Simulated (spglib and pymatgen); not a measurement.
```cif
data_Ir19P12Sc5
_chemical_formula_sum 'Sc5 P12 Ir19'
_space_group_name_H-M_alt 'P-62m'
_space_group_IT_number 189
_space_group_name_Hall 'P -6 -2'
_cell_length_a 12.56915
_cell_length_b 12.56915
_cell_length_c 3.89603
_cell_angle_alpha 90.000
_cell_angle_beta 90.000
_cell_angle_gamma 120.000
loop_
_atom_site_label
_atom_site_type_symbol
_atom_site_symmetry_multiplicity
_atom_site_Wyckoff_symbol
_atom_site_fract_x
_atom_site_fract_y
_atom_site_fract_z
_atom_site_occupancy
Sc1 Sc 2 c 0.33333 0.66667 0.00000 1
Sc2 Sc 3 g 0.17885 0.17885 0.50000 1
P1 P 3 f 0.00000 0.17645 0.00000 1
P2 P 6 k 0.17110 0.48400 0.50000 1
P3 P 3 f 0.00000 0.64705 0.00000 1
Ir1 Ir 3 f 0.00000 0.46615 0.00000 1
Ir2 Ir 6 k 0.13650 0.64100 0.50000 1
Ir3 Ir 6 j 0.18090 0.37160 0.00000 1
Ir4 Ir 3 g 0.71495 0.71495 0.50000 1
Ir5 Ir 1 a 0.00000 0.00000 0.00000 1
```

Q: Compute the powder pattern for neutron radiation (λ = 1.5401 Å).

A: Simulated powder pattern, neutron, λ = 1.5401 Å (kinematic, ideal powder, no thermal factors, coherent scattering alone; the 30 strongest lines at most, above 1 %, up to 2θ = 90°):

```json
[
 {"2θ (°)": "28.37", "d (Å)": "3.142", "I/Imax (%)": "6.0", "hkl": "(2 2 -4 0)"},
 {"2θ (°)": "35.92", "d (Å)": "2.497", "I/Imax (%)": "4.7", "hkl": "(3 2 -5 0)"},
 {"2θ (°)": "36.70", "d (Å)": "2.446", "I/Imax (%)": "100", "hkl": "(2 2 -4 1)"},
 {"2θ (°)": "37.65", "d (Å)": "2.386", "I/Imax (%)": "20", "hkl": "(3 1 -4 1)"},
 {"2θ (°)": "37.83", "d (Å)": "2.375", "I/Imax (%)": "6.6", "hkl": "(4 1 -5 0)"},
 {"2θ (°)": "44.63", "d (Å)": "2.028", "I/Imax (%)": "7.3", "hkl": "(4 1 -5 1)"},
 {"2θ (°)": "46.39", "d (Å)": "1.955", "I/Imax (%)": "11", "hkl": "(5 1 -6 0)"},
 {"2θ (°)": "46.57", "d (Å)": "1.948", "I/Imax (%)": "29", "hkl": "(0002)"},
 {"2θ (°)": "47.81", "d (Å)": "1.900", "I/Imax (%)": "11", "hkl": "(5 0 -5 1)"},
 {"2θ (°)": "50.23", "d (Å)": "1.814", "I/Imax (%)": "36", "hkl": "(6 0 -6 0)"},
 {"2θ (°)": "50.97", "d (Å)": "1.790", "I/Imax (%)": "4.8", "hkl": "(4 3 -7 0)"},
 {"2θ (°)": "56.53", "d (Å)": "1.626", "I/Imax (%)": "8.9", "hkl": "(4 3 -7 1)"},
 {"2θ (°)": "61.49", "d (Å)": "1.506", "I/Imax (%)": "5.8", "hkl": "(4 1 -5 2)"},
 {"2θ (°)": "63.80", "d (Å)": "1.457", "I/Imax (%)": "15", "hkl": "(4 4 -8 1)"},
 {"2θ (°)": "67.84", "d (Å)": "1.380", "I/Imax (%)": "12", "hkl": "(5 1 -6 2)"},
 {"2θ (°)": "69.43", "d (Å)": "1.352", "I/Imax (%)": "9.8", "hkl": "(7 1 -8 1)"},
 {"2θ (°)": "70.90", "d (Å)": "1.328", "I/Imax (%)": "43", "hkl": "(6 0 -6 2)"},
 {"2θ (°)": "71.51", "d (Å)": "1.318", "I/Imax (%)": "5.8", "hkl": "(4 3 -7 2)"},
 {"2θ (°)": "73.06", "d (Å)": "1.294", "I/Imax (%)": "7.5", "hkl": "(6 3 -9 1)"},
 {"2θ (°)": "75.45", "d (Å)": "1.259", "I/Imax (%)": "10.0", "hkl": "(7 2 -9 1)"},
 {"2θ (°)": "75.56", "d (Å)": "1.257", "I/Imax (%)": "4.6", "hkl": "(5 5 -10 0)"},
 {"2θ (°)": "79.82", "d (Å)": "1.200", "I/Imax (%)": "30", "hkl": "(2 2 -4 3)"},
 {"2θ (°)": "80.40", "d (Å)": "1.193", "I/Imax (%)": "6.2", "hkl": "(3 1 -4 3)"},
 {"2θ (°)": "80.72", "d (Å)": "1.189", "I/Imax (%)": "6.5", "hkl": "(6 4 -10 1)"},
 {"2θ (°)": "82.46", "d (Å)": "1.168", "I/Imax (%)": "15", "hkl": "(7 3 -10 1)"},
 {"2θ (°)": "84.88", "d (Å)": "1.141", "I/Imax (%)": "7.4", "hkl": "(6 5 -11 0)+(9 1 -10 0)"},
 {"2θ (°)": "85.35", "d (Å)": "1.136", "I/Imax (%)": "8.0", "hkl": "(8 2 -10 1)"},
 {"2θ (°)": "86.03", "d (Å)": "1.129", "I/Imax (%)": "4.8", "hkl": "(7 4 -11 0)"},
 {"2θ (°)": "86.74", "d (Å)": "1.121", "I/Imax (%)": "5.1", "hkl": "(6 3 -9 2)"},
 {"2θ (°)": "89.37", "d (Å)": "1.095", "I/Imax (%)": "10", "hkl": "(6 5 -11 1)+(9 1 -10 1)"}
]
```

The structure is the DFT-relaxed one (GGA, GGA+U or r2SCAN) of Materials Project entry mp-1219419. (spglib and pymatgen; tolerance 0.01 Å.)
